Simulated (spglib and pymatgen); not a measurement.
**Sc2TlCu3S5 in Cmcm**

Space group Cmcm (No. 63); a = 3.800 Å, b = 13.733 Å, c = 15.755 Å, α = β = γ = 90.00°

| atom | site | symmetry | x | y | z |
|---|---|---|---|---|---|
| Sc | 8f | m.. | 0.0000 | 0.3068 | 0.0944 |
| Tl | 4c | m2m | 0.0000 | 0.5689 | 0.2500 |
| Cu | 8f | m.. | 0.0000 | 0.0826 | 0.0436 |
| Cu | 4c | m2m | 0.0000 | 0.1453 | 0.7500 |
| S | 4c | m2m | 0.0000 | 0.2576 | 0.2500 |
| S | 8f | m.. | 0.0000 | 0.6733 | 0.0690 |
| S | 8f | m.. | 0.0000 | 0.0658 | 0.6132 |

**Question.** List all atoms of the conventional cell.

**Answer.** 44 atoms, in fractional coordinates:

| atom | x | y | z |
|---|---|---|---|
| Sc | 0.0000 | 0.3068 | 0.0944 |
| Sc | 0.0000 | 0.3068 | 0.4056 |
| Sc | 0.0000 | 0.6932 | 0.5944 |
| Sc | 0.0000 | 0.6932 | 0.9056 |
| Sc | 0.5000 | 0.1932 | 0.5944 |
| Sc | 0.5000 | 0.1932 | 0.9056 |
| Sc | 0.5000 | 0.8068 | 0.0944 |
| Sc | 0.5000 | 0.8068 | 0.4056 |
| Tl | 0.0000 | 0.4311 | 0.7500 |
| Tl | 0.0000 | 0.5689 | 0.2500 |
| Tl | 0.5000 | 0.0689 | 0.2500 |
| Tl | 0.5000 | 0.9311 | 0.7500 |
| Cu | 0.0000 | 0.0826 | 0.0436 |
| Cu | 0.0000 | 0.0826 | 0.4564 |
| Cu | 0.0000 | 0.9174 | 0.5436 |
| Cu | 0.0000 | 0.9174 | 0.9564 |
| Cu | 0.5000 | 0.4174 | 0.5436 |
| Cu | 0.5000 | 0.4174 | 0.9564 |
| Cu | 0.5000 | 0.5826 | 0.0436 |
| Cu | 0.5000 | 0.5826 | 0.4564 |
| Cu | 0.0000 | 0.1453 | 0.7500 |
| Cu | 0.0000 | 0.8547 | 0.2500 |
| Cu | 0.5000 | 0.3547 | 0.2500 |
| Cu | 0.5000 | 0.6453 | 0.7500 |
| S | 0.0000 | 0.2576 | 0.2500 |
| S | 0.0000 | 0.7424 | 0.7500 |
| S | 0.5000 | 0.2424 | 0.7500 |
| S | 0.5000 | 0.7576 | 0.2500 |
| S | 0.0000 | 0.3267 | 0.5690 |
| S | 0.0000 | 0.3267 | 0.9310 |
| S | 0.0000 | 0.6733 | 0.0690 |
| S | 0.0000 | 0.6733 | 0.4310 |
| S | 0.5000 | 0.1733 | 0.0690 |
| S | 0.5000 | 0.1733 | 0.4310 |
| S | 0.5000 | 0.8267 | 0.5690 |
| S | 0.5000 | 0.8267 | 0.9310 |
| S | 0.0000 | 0.0658 | 0.6132 |
| S | 0.0000 | 0.0658 | 0.8868 |
| S | 0.0000 | 0.9342 | 0.1132 |
| S | 0.0000 | 0.9342 | 0.3868 |
| S | 0.5000 | 0.4342 | 0.1132 |
| S | 0.5000 | 0.4342 | 0.3868 |
| S | 0.5000 | 0.5658 | 0.6132 |
| S | 0.5000 | 0.5658 | 0.8868 |

Coordinates from mp-1209018 of the Materials Project (computed, not measured). By spglib and pymatgen, symprec 0.01 Å.
